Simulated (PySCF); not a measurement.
Gas-phase reaction: 3 HBNH ⇌ borazine

Method: PySCF energies plus ideal-gas RRHO corrections (1 bar). † marks an energy on the PBE0/def2-TZVP geometry and frequencies; other levels use their own. MP2 freezes the core. 6-31G* has spherical d functions here. All species are closed-shell singlets. B3LYP is the form with VWN-RPA correlation. HBNH: computed as isolated molecules; such fragments, hydroxides, amides, oligomers or adducts are transient or little studied in the gas. MP2 isn't extrapolated to the basis-set limit; its ΔH°(298 K) is -650.5 kJ in def2-SVP and -641.7 kJ in def2-TZVPP. The harmonic model lacks anharmonicity and excited electronic states, which grow with temperature; levels with a mode under 35 cm⁻¹ are left out.

```
level               ΔE electronic, kJ  ΔH°(298 K), kJ  ΔS°(298 K), J/K  ΔG°(600 K), kJ
------------------  -----------------  --------------  ---------------  --------------
B3LYP/6-31G*                     -700            -670             -342            -460
B3LYP/def2-TZVP†                 -645            -613             -342            -404
HF/6-31G*                        -725            -695             -336            -489
M06-2X/def2-TZVP†                -701            -669             -342            -460
MP2/def2-TZVPP†                  -673            -642             -342            -432
PBE/def2-SVP                     -709            -680             -340            -472
PBE/def2-TZVP†                   -670            -638             -342            -429
r2SCAN/def2-TZVP†                -703            -671             -342            -462
ωB97M-V/def2-TZVP†               -687            -655             -342            -446
```
ΔH° is lowest at HF/6-31G* and highest at B3LYP/def2-TZVP†. No reference value is set beside these.
